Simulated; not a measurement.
# Ba3PN (model cell, started as antiperovskite): from the cell to its phonons, part 3 of 3

Task: relax Ba3PN (model cell, started as antiperovskite), then find its harmonic phonons.

DFT PBEsol, scalar-relativistic, plane waves, PAW; PAW set soft_1.

So far. Step 4 (Tight relaxation): The forces vanish by symmetry and the pressure is -0.009 GPa, within the tolerances set. The cell now holds 29.97 Å³/atom. Step 5 (Modes at Γ): Before it was imposed, the acoustic sum rule was missed by 4.5e-5 eV/Å². Small misses are needed for a sound result but don't prove that mesh and cutoff are converged. The lowest optical mode is imaginary, 226.6i cm⁻¹, so the energy falls along it. The relaxed cell has a = 5.312 Å (conventional setting).

The structure was built from a prototype and need not be the compound's stable phase.

## Step 6: Phonons on a q mesh

Stability and thermal properties need the whole zone. Linear response on a 2×2×2 q mesh gives force constants as far as a supercell of that size would.

input.yaml

```yaml
crystal:
  lattice:
    - [5.3115276496, 0.0, 0.0]
    - [0.0, 5.3115276496, 0.0]
    - [0.0, 0.0, 5.3115276496]
  atoms:
    - { symbol: P, position: [0.0, 0.0, 0.0] }
    - { symbol: "N", position: [0.5, 0.5, 0.5] }
    - { symbol: Ba, position: [0.5, 0.5, 0.0] }
    - { symbol: Ba, position: [0.5, 0.0, 0.5] }
    - { symbol: Ba, position: [0.0, 0.5, 0.5] }
kpoints:
  mp_grid: { grid: [8, 8, 8] }
hamiltonian:
  xc: pbesol
  pseudopotentials: { kind: paw, paw: { folder: soft_1 }, xc_functional: pbe }
scf:
  occupations: { method: methfessel_paxton, width: 0.2 }
output:
  eigenvalues: true
phonons:
  method: dfpt
  qmesh: [2, 2, 2]
  temperatures: { t_max: 1000, t_step: 50 }
  qpath:
    path:
      - [[0.0, 0.0, 0.0], [0.0, 0.5, 0.0], [0.5, 0.5, 0.0], [0.0, 0.0, 0.0], [0.5, 0.5, 0.5], [0.0, 0.5, 0.0]]
      - [[0.5, 0.5, 0.5], [0.5, 0.5, 0.0]]
    npoints: 10
```

Run with:

```bash
$ dft run input.yaml --threads 4 --pin off --max-ram 16384MiB --backend cpu --events-out ev --progress --plain --runs-dir out
```

Numbers of over 12 decimals in the logs are rounded to 6 here.

The log of the run:

```text
[...]
Crystal: 5 atoms, lattice volume = 149.851 Å³
Basis set: ecut = 420 eV, 2945 PW (Γ), exchange–correlation on 72×72×72 points (8 copies of the dense FFT grid, shifted against one another)
Bands: 25, of which v1, the nominal top of the filled ones, is band 20 counted from 1 (19 counted from 0)
Symmetry: 48 space group operations
k-points: 35 of 512
[...]
SCF iter   1: F=—  HF=-18710.704558 eV  |F-HF|=—  |Δ(HF+E_count)|=         —  Δρ=2.30e-2  dr2=1.98e0  ethr=3.10e-3  ⟨swp⟩=9.3  Hψ=10738  notcnv=0
[...]
SCF iter  11: F=-18710.253739 eV  HF=-18710.253739 eV  |F-HF|=7.28e-12  |Δ(HF+E_count)|=  3.64e-12  S|Δr|=    0.00e0  Δρ=5.42e-8  dr2=7.02e-12  ethr=1.00e-12  ⟨swp⟩=14.7  Hψ=7371  notcnv=0
SCF 1 converged in 11 iterations: F = -18710.253739 eV  dr2 = 7.02e-12
[...]
SCF iter   8: F=-18710.253739 eV  HF=-18710.253739 eV  |F-HF|=3.64e-12  |Δ(HF+E_count)|=  2.18e-11  S|Δr|=    0.00e0  Δρ=3.51e-8  dr2=2.28e-12  ethr=1.00e-12  ⟨swp⟩=2.2  Hψ=2699  notcnv=0
SCF 2 converged in 8 iterations: F = -18710.253739 eV  dr2 = 2.28e-12
NSCF: frozen V_eff on 35 k-points
[...]
DFPT response loops at q = (0, 0, 0) (fractional): preconditioner auto → Kerker (q_TF=auto, 2.189 Å⁻¹) (partly filled bands, converged f_vac=0.000); β = 1.00, the filter's whole step (`scf.mixing.beta` (0.50) is not read by the response loops under this deck's `scf.mixing.preconditioner`; to damp them name `kerker` or `kerker_dos`, under which they read `scf.mixing.beta`, and type it under 1.00, their step now; both keys bind the ground state too); Broyden in place of MSR1
[...]
SCF converged after 11 iterations
[...]
Free energy (F): -18710.253739 eV
[...]
Internal energy: -18710.258411 eV  (E = F + TS)
E sigma→0 (E₀):  -18710.254907 eV
Entropy (-TS):   0.004672 eV (0.934 meV/atom)
Fermi energy:    8.750875 eV
[...]
--- Band table (eV; the first three rows and the last of 35) ---
  k-point 0: bands = [... 16 lower, 7.9492, 8.6628, 8.6628, 8.7738, 8.7738, 8.7738, 9.1038, 9.1038, ... 6 higher]
  k-point 1: bands = [... 16 lower, 7.8137, 8.4236, 8.6899, 8.6899, 8.8164, 8.9548, 9.1563, 9.4438, ... 6 higher]
  k-point 2: bands = [... 16 lower, 7.5865, 7.6918, 8.5970, 8.5970, 9.2483, 9.3023, 9.4240, 10.1452, ... 6 higher]
  k-point 34: bands = [... 16 lower, 6.0864, 7.6815, 7.6815, 7.6815, 10.4037, 10.4037, 10.4037, 10.4273, ... 6 higher]
--- Phonons (Γ-DFPT): 4 representative perturbations + reference (Σ response iterations 12) ---
  ASR residual: 3.703e-5 → 0.000e0 eV/Å²; symmetrization residual: 3.331e-6 eV/Å²
  ASR residual per site (eV/Å²): 1.05e-6 3.70e-5 1.70e-5 1.70e-5 1.70e-5
[...]
--- Phonons (arbitrary-q DFPT): 4 irreducible q on the 2×2×2 mesh ---
  q = [0.0000, 0.0000, 0.0000] (star 1, of the zone-centre solve; hermiticity 1.25e-6, symmetrization 9.87e-14): -226.57 -226.57 -226.57 -59.26 -59.26 -59.26 0.00 0.00 0.00 34.21 34.21 34.21 124.50 124.50 124.50
  q = [0.0000, 0.0000, -0.5000] (star 3, 9 solved perturbations in 975 linear systems a pass and spin channel, the states on 125 of 512 k-point pairs; hermiticity 7.14e-7, symmetrization 2.14e-8): -118.35 -118.35 -31.51 10.22 10.22 46.52 46.52 75.34 75.34 79.42 110.04 113.17 113.17 162.10 353.58
[...]
sum rule: each row above includes the acoustic sum rule's correction from the zone centre's row sums; it moved no ω² by more than (0.85 cm⁻¹)²
  mesh force constants: q→R imaginary residual 6.30e-18; ASR residual 3.703e-5 → 0.000e0 eV/Å²; symmetrization residual 6.217e-15 eV/Å²
  interpolated dispersion: 62 rows × 15 modes
  density of states and harmonic sums: on the 12×12×12 q-mesh, interpolated from the force constants of a 2×2×2 supercell (no non-analytic term)
  largest difference from the sums on the solved wave vectors: F 1.78e-1 eV, S 1.94e-4 and C_V 5.23e-5 eV/K
  zero-point energy: 0.087237 eV/cell   skipped modes (ω ≤ 0): 333, of them read as no rigid motion or as one in doubt: 330 (3.932e0 modes/cell left out, lowest -226.57 cm⁻¹)   left out of the sums: 2.62e-1 of the cell's modes: C_V's classical limit lies that fraction below 3 k_B per atom; for a crystal, a wire or a layer, F and S can be off by more, and a phonons.interpolated_qmesh denser along its periods is the remedy for the sampling
```

The job ended after 4 min (4 threads of Arm Neoverse V2, shared host; peak memory 1.6 GiB).

Numbers from this step:

```yaml
sum_rule_residual_before_enforcement: 3.70e-5 eV/Å²
lowest_frequency_on_the_path: -226.6 cm⁻¹
highest_frequency_on_the_path_or_at_a_solved_wavevector: 375.9 cm⁻¹
lowest_mode_on_the_q_mesh_acoustic_modes_at_gamma_apart: -226.6 cm⁻¹
```

Frequencies (cm⁻¹) solved at each irreducible wavevector; negative means imaginary. Frequencies by wavevector, by row:

| q in reciprocal lattice units | star | mode 1 | mode 2 | mode 3 | mode 4 | mode 13 | mode 14 | mode 15 |
| --- | --- | --- | --- | --- | --- | --- | --- | --- |
| 0 0 0 | 1 | -226.6 | -226.6 | -226.6 | -59.3 | 124.5 | 124.5 | 124.5 |
| 0 0 -0.5 | 3 | -118.3 | -118.3 | -31.5 | 10.2 | 113.2 | 162.1 | 353.6 |
| 0 -0.5 -0.5 | 3 | -52.8 | -30.3 | -30.3 | 25.8 | 161.9 | 351.8 | 351.8 |
| -0.5 -0.5 -0.5 | 1 | -52.7 | -52.7 | -52.7 | 33.5 | 375.9 | 375.9 | 375.9 |

Interpolated from a 2×2×2 q mesh. Phonon branches along the path, in cm⁻¹:

| point | branch 1 | branch 2 | branch 3 | branch 4 | branch 12 | branch 13 | branch 14 | branch 15 |
| --- | --- | --- | --- | --- | --- | --- | --- | --- |
| Γ | -227 | -227 | -227 | -59 | 34 | 124 | 124 | 124 |
| halfway | -179 | -179 | -49 | -49 | 120 | 120 | 138 | 196 |
| X | -118 | -118 | -32 | 10 | 113 | 113 | 162 | 354 |
| halfway | -60 | -51 | -45 | 21 | 125 | 154 | 245 | 352 |
| M | -53 | -30 | -30 | 26 | 152 | 162 | 352 | 352 |
| halfway | -123 | -55 | -40 | -38 | 119 | 143 | 220 | 224 |
| Γ | -227 | -227 | -227 | -59 | 34 | 124 | 124 | 124 |
| halfway | -55 | -41 | -41 | 26 | 152 | 243 | 243 | 246 |
| R | -53 | -53 | -53 | 34 | 179 | 376 | 376 | 376 |
| halfway | -53 | -46 | -32 | 11 | 162 | 263 | 268 | 358 |
| X | -118 | -118 | -32 | 10 | 113 | 113 | 162 | 354 |
| jump to R | -53 | -53 | -53 | 34 | 179 | 376 | 376 | 376 |
| halfway | -53 | -44 | -44 | 34 | 171 | 286 | 364 | 364 |
| M | -53 | -30 | -30 | 26 | 152 | 162 | 352 | 352 |

The phonon density of states has structure finer than the step of the table below, so its rows give means over 20 cm⁻¹, whole bins alone (the curve runs from -228 to 378 cm⁻¹). Peaks (cm⁻¹: height): -52.5: 0.141, 32.5: 0.0584, 82.5: 0.115, 117.5: 0.140, 347.5: 0.0291.

Tetrahedra on a 12×12×12 mesh, mean over bins of 5 cm-1. Interpolated from a 2×2×2 q mesh. Phonon density of states against wavenumber; means over each step:

wavenumber (cm⁻¹), phonon density of states (1/cm⁻¹/cell) and a bar:
```
     -200      0.002 
     -180      0.002 
     -160      0.003 
     -140      0.004 #
     -120      0.005 #
     -100      0.007 ##
      -80      0.010 ###
      -60      0.052 #################
      -40      0.081 ##########################
      -20      0.025 ########
        0      0.015 ####
       20      0.030 #########
       40      0.039 ############
       60      0.051 ################
       80      0.093 ##############################
      100      0.079 #########################
      120      0.086 ############################
      140      0.025 ########
      160      0.033 ##########
      180      0.013 ####
      200      0.007 ##
      220      0.007 ##
      240      0.007 ##
      260      0.008 ##
      280      0.008 ##
      300      0.010 ###
      320      0.012 ###
      340      0.020 ######
      360      0.014 ####
```

The partial phonon density of states has structure finer than the step of the table below, so its rows give means over 20 cm⁻¹, whole bins alone (the curve runs from -237 to 393 cm⁻¹). Peaks (cm⁻¹: height): Ba -50.5: 0.110, 32.7: 0.0440, 84.1: 0.0635, 115.8: 0.0712, 155.4: 0.0301; N -161.3: 0.00454, -133.6: 0.00522, -105.9: 0.00551, 262.3: 0.0116, 317.7: 0.0210, 349.4: 0.0325; P 80.2: 0.0386, 111.8: 0.0455.

Phonopy on the run's constants, 11x11x11 mesh, Gaussian sigma 4.5 cm-1. Interpolated from a 2×2×2 q mesh. Partial phonon density of states against wavenumber; means over each step; values in 1/cm⁻¹/cell:

| wavenumber (cm⁻¹) | Ba | N | P |
| --- | --- | --- | --- |
| -220 | 4.2e-5 | 7.8e-4 | 5.6e-6 |
| -200 | 1.1e-4 | 0.00153 | 1.4e-5 |
| -180 | 2.2e-4 | 0.00246 | 3.0e-5 |
| -160 | 3.9e-4 | 0.00319 | 5.8e-5 |
| -140 | 7.8e-4 | 0.00348 | 9.4e-5 |
| -120 | 9.3e-4 | 0.00245 | 7.2e-5 |
| -100 | 0.00256 | 0.00369 | 2.0e-4 |
| -80 | 0.00383 | 0.00212 | 2.6e-4 |
| -60 | 0.0549 | 0.00226 | 0.00121 |
| -40 | 0.0762 | 8.2e-4 | 0.00206 |
| -20 | 0.0261 | 3.8e-4 | 0.00178 |
| 0 | 0.00942 | 1.4e-4 | 9.0e-4 |
| 20 | 0.0251 | 3.1e-4 | 0.00363 |
| 40 | 0.0313 | 0.00135 | 0.00937 |
| 60 | 0.0264 | 0.00312 | 0.0203 |
| 80 | 0.0501 | 0.00391 | 0.0362 |
| 100 | 0.0445 | 0.00436 | 0.0329 |
| 120 | 0.0513 | 0.00577 | 0.0301 |
| 140 | 0.0163 | 0.00562 | 0.00334 |
| 160 | 0.0249 | 0.00552 | 0.00358 |
| 180 | 0.00440 | 0.00607 | 0.00130 |
| 200 | 1.4e-4 | 0.00508 | 7.4e-4 |
| 220 | 3.2e-5 | 0.00514 | 1.4e-4 |
| 240 | 9.4e-6 | 0.00720 | 1.8e-4 |
| 260 | 1.2e-5 | 0.0100 | 4.7e-4 |
| 280 | 7.0e-6 | 0.00679 | 1.7e-4 |
| 300 | 8.1e-6 | 0.00554 | 5.2e-5 |
| 320 | 9.7e-6 | 0.0169 | 3.6e-4 |
| 340 | 1.6e-5 | 0.0161 | 2.1e-4 |
| 360 | 1.2e-5 | 0.0165 | 2.1e-4 |
| 380 | 0 | 0.00147 | 4.2e-6 |

Symmetry leaves 4 wavevectors to solve. The lowest mode among them, the acoustic zeros apart, lies at Γ and is imaginary, 226.6i cm⁻¹, so the energy falls along it.

## Step 7: Results

| Item | Value |
| --- | --- |
| space group after relaxation (within 0.01 Å) | Pm-3m |
| volume per atom | 30.0 Å³ |
| electronic character | no gap on this mesh |
| highest optical mode at the zone centre (no LO-TO term) | 124 cm⁻¹ |
| lowest optical zone-centre mode | -227 cm⁻¹ |
| lowest mode on the q mesh (acoustic modes at Γ apart) | -227 cm⁻¹ |
| highest frequency on the path or at a solved wavevector | 376 cm⁻¹ |
| imaginary modes on the 2×2×2 q mesh | yes |

**Reading.** Modes are clearly imaginary (beyond 10i cm⁻¹) at 4 of the 4 irreducible wavevectors, most at Γ (226.6i cm⁻¹), so this structure is not a minimum of the energy. The optical modes at Γ span -227 to 124 cm⁻¹ (negative means imaginary). The highest mode in this list at Γ, 124.5 cm⁻¹, is mostly motion of Ba (93 % of the kinetic energy). With no gap, or one that is small against the smearing, the frequencies hang on the k mesh and the smearing, most of all near Kohn anomalies. Spin-orbit coupling is left out, which can matter for the heavy elements here. The PAW files were made for PBE and serve the other functionals too. The starting cell was built on a prototype and not taken from a measurement, so the phase need not exist. These are harmonic frequencies at zero temperature: anharmonic shifts, linewidths and thermal expansion are left out.

[Logs are printed without paths, hosts, clocks, repeated set-up lines and the standing remarks that a program may print on its own settings, such as how far it seeks lower states.]

[Hosts, paths, dates, database ids (printed as entryN), source tags and the programs' standing remarks are cut or masked in the printed files.]
